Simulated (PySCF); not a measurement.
Gas-phase reaction: 2 Al2H6 + 3 NH2 → 3 AlH3.NH3 + Al

Computed with PySCF and rigid-rotor harmonic-oscillator thermochemistry at 1 bar. † marks an energy on the PBE0/def2-TZVP geometry and frequencies; other levels use their own. Open shells (unrestricted): NH2 (multiplicity 2), Al (multiplicity 2); the rest are closed-shell singlets. Spin-orbit splitting is ignored; it lowers the true energy and changes the entropy of Al. B3LYP is the form with VWN-RPA correlation. Adducts (AlH3.NH3) have no counterpoise correction, and HF, PBE, BLYP, B3LYP and PBE0 lack dispersion. Al2H6, AlH3.NH3: computed as isolated molecules; such fragments, hydroxides, amides, oligomers or adducts are transient or little studied in the gas.

PBE/def2-SVP gives ΔH°(298 K) = -591 kJ.

What do ωB97X-V/def2-TZVP†, B3LYP/def2-TZVP†, LDA/def2-TZVP† give?

ωB97X-V/def2-TZVP†: -525 kJ; B3LYP/def2-TZVP†: -512 kJ; LDA/def2-TZVP†: -671 kJ. For scale, ΔH°(298 K) is -591 kJ at this level, -547 kJ at ωB97M-V/def2-TZVP†, and runs from -671 to -361 kJ over the 19 levels computed († marks an energy on the PBE0/def2-TZVP geometry).
